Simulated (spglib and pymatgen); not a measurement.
# Zr(GaFe)6 structure problem

Space group Immm (No. 71); a = 4.990 Å, b = 8.425 Å, c = 8.597 Å, α = β = γ = 90.00°

```csv
atom,site,symmetry,x,y,z
Zr,2a,mmm,0.0000,0.0000,0.0000
Ga,4g,m2m,0.0000,0.3317,0.0000
Ga,4i,mm2,0.0000,0.0000,0.3408
Ga,4j,mm2,0.5000,0.0000,0.1737
Fe,4h,m2m,0.5000,0.2451,0.0000
Fe,8k,-1,0.2500,0.2500,0.2500
```

Q: Compute the powder pattern for Cu Kα radiation (λ = 1.54184 Å).

A: Simulated powder pattern, Cu Kα, λ = 1.54184 Å (kinematic, ideal powder, no thermal factors, no anomalous dispersion; the 30 strongest lines at most, above 1 %, up to 2θ = 90°):

```tsv
2θ (°)	d (Å)	I/Imax (%)	hkl
33.57	2.669	25	(031)
36.00	2.495	37	(200)
36.14	2.485	73	(103)
36.72	2.447	26	(130)
41.86	2.158	56	(202)
42.04	2.149	28	(004)
42.09	2.147	51	(220)
42.22	2.140	100	(123)
42.51	2.127	41	(132)
42.94	2.106	59	(040)
45.21	2.006	12	(033)
47.33	1.921	90	(222)
47.49	1.914	45	(024)
48.07	1.893	21	(141)
48.11	1.891	11	(042)
50.04	1.823	16	(231)
57.03	1.615	9.3	(134)
57.35	1.607	9.0	(143)
59.10	1.563	10	(233)
61.53	1.507	8.4	(242)
63.43	1.466	6.6	(035)
64.81	1.439	13	(303)
68.98	1.361	22	(323)
69.19	1.358	9.1	(332)
69.26	1.357	10	(026)
75.15	1.264	7.9	(235)
76.34	1.248	17	(400)
76.70	1.243	33	(206)
78.10	1.224	18	(260)
78.19	1.222	35	(163)
```

Structure: Materials Project mp-1103910, relaxed with DFT. Analysis: spglib and pymatgen, 0.01 Å.
